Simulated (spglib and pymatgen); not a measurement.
Space group I4/mmm (No. 139); a = 4.0885 Å, b = 4.0885 Å, c = 8.7347 Å, α = 90.00°, β = 90.00°, γ = 90.00°

| atom | site | symmetry | x | y | z |
|---|---|---|---|---|---|
| Ti | 4d | -4m2 | 0.0000 | 0.5000 | 0.2500 |
| Ti | 2b | 4/mmm | 0.0000 | 0.0000 | 0.5000 |
| In | 2a | 4/mmm | 0.0000 | 0.0000 | 0.0000 |

Q: Which reflections appear in the electron diffraction pattern down [100]?

A: one of each Friedel pair, out to 0.74 1/Å (kinematic intensities, thin crystal, no double diffraction; above 0.5 % of the strongest):

| hkl | g (1/Å) | d (Å) | I (%) |
|---|---|---|---|
| 002 | 0.229 | 4.367 | 2.2 |
| 011 | 0.270 | 3.703 | 2.3 |
| 0 1 -1 | 0.270 | 3.703 | 2.3 |
| 013 | 0.422 | 2.372 | 1.9 |
| 0 1 -3 | 0.422 | 2.372 | 1.9 |
| 004 | 0.458 | 2.184 | 100 |
| 020 | 0.489 | 2.044 | 88 |
| 022 | 0.540 | 1.851 | 1.5 |
| 0 2 -2 | 0.540 | 1.851 | 1.5 |
| 015 | 0.622 | 1.606 | 1.2 |
| 0 1 -5 | 0.622 | 1.606 | 1.2 |
| 024 | 0.670 | 1.492 | 46 |
| 0 2 -4 | 0.670 | 1.492 | 46 |
| 006 | 0.687 | 1.456 | 1.0 |
| 031 | 0.743 | 1.347 | 0.9 |
| 0 3 -1 | 0.743 | 1.347 | 0.9 |

The structure is the DFT-relaxed one (GGA, GGA+U or r2SCAN) of Materials Project entry mp-1187541. Worked out with spglib and pymatgen to 0.01 Å.
